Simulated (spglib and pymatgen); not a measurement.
Space group P6₃/mmc (No. 194); a = b = 2.9111 Å, c = 9.4637 Å, α = β = 90.00°, γ = 120.00°

```csv
atom,site,symmetry,x,y,z
Ag,2a,-3m.,0.0000,0.0000,0.0000
Ag,2c,-6m2,0.3333,0.6667,0.2500
```

Question: What layers does a cut along (110) meet, and what is the surface unit cell?

Answer: Surface mesh 5.042 Å × 9.464 Å, angle 90.0°, area 47.72 Å². The stacking repeats (up to a lateral shift) every 1.456 Å. Layers (atoms within 0.1 Å grouped), per mesh:

```csv
layer,height (Å),atoms,gap to next (Å)
1,0.00,Ag4,1.46
```

The structure is the DFT-relaxed one (GGA, GGA+U or r2SCAN) of Materials Project entry mp-8566. By spglib and pymatgen, symprec 0.01 Å.
